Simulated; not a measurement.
# A series of runs on a (110) slab of Ta (cut from a parent of space group no. 229; 6 atoms in the cell)

```yaml
crystal:
  lattice:
    - [3.39161, 0.00000, 0.00000]
    - [0.00000, 4.79647, 0.00000]
    - [0.00000, 0.00000, 16.68080]
  atoms:
    - { symbol: Ta, position: [0.00000, 0.75000, 0.35969] }
    - { symbol: Ta, position: [0.50000, 0.25000, 0.35969] }
    - { symbol: Ta, position: [0.00000, 0.25000, 0.50000] }
    - { symbol: Ta, position: [0.50000, 0.75000, 0.50000] }
    - { symbol: Ta, position: [0.00000, 0.75000, 0.64031] }
    - { symbol: Ta, position: [0.50000, 0.25000, 0.64031] }
```

Base run A: PBEsol, PAW files made with PBE, self-consistent single point.

Its settings: basis.ecutwfc = 420 eV; kpoints.mp_grid.grid = 8 6 1; hamiltonian.xc = pbesol; hamiltonian.pseudopotentials = {kind: paw} (the program's default PAW files); scf.occupations.method = gaussian; scf.occupations.width = 0.1 eV; efield.axis = 3; efield.dipole_correction = true.

The starting cell comes from a database of computed structures (which also holds hypothetical and non-ambient phases and stackings), without a prior relaxation at this level. The slab is cut from that crystal, and its faces are unrelaxed. Its lattice was rescaled in the plane by a random factor within 2.5 % of one. Spin polarisation is off. In the base run, forces exceed 1 eV/Å.

Runs:
- B: hamiltonian.xc: pbesol → lda [LDA (PW92)]
- C: hamiltonian.xc: pbesol → pbe [PBE]
- D: hamiltonian.xc: pbesol → rpbe [RPBE]
- E: hamiltonian.xc: pbesol → revpbe [revPBE]
- F: hamiltonian.xc: pbesol → blyp [BLYP]
- G: basis.ecutwfc: 420 eV → 500 eV; hamiltonian.xc: pbesol → r2scan [r2SCAN]

Question: What does run G change against A?

Answer: The largest force goes from 1.125 to 0.970 eV/Å.

Question: What does run B change against A?

Answer: The largest force goes from 1.125 to 1.347 eV/Å.

Question: What does run D change against A?

Answer: The largest force goes from 1.125 to 0.648 eV/Å.

```csv
run,largest force (eV/Å)
A,1.125
B,1.347
C,0.807
D,0.648
E,0.693
F,0.475
G,0.970
```

Keys are those of the program.
